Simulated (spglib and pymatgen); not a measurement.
```yaml
crystal:
  lattice:
    - [-2.08143, 2.08143, 5.08315]
    - [2.08143, -2.08143, 5.08315]
    - [2.08143, 2.08143, -5.08315]
  atoms:
    - { symbol: Pr, position: [0.00000, 0.00000, 0.00000] }
    - { symbol: Cu, position: [0.25000, 0.75000, 0.50000] }
    - { symbol: Cu, position: [0.75000, 0.25000, 0.50000] }
    - { symbol: Ge, position: [0.62448, 0.62448, 0.00000] }
    - { symbol: Ge, position: [0.37552, 0.37552, 0.00000] }
```

Give the reciprocal lattice vectors (with 2π) and the volume of the Brillouin zone.

rows in 1/Å:
```
0.0000  1.5093  0.6180
1.5093  0.0000  0.6180
1.5093  1.5093  0.0000
```

Zone volume 2.816 Å⁻³.

How many irreducible k-points remain of a Γ-centred 16×16×16 mesh, with time reversal?

349 of 4096.

Coordinates from mp-4924 of the Materials Project (computed, not measured). (spglib and pymatgen; tolerance 0.01 Å.)
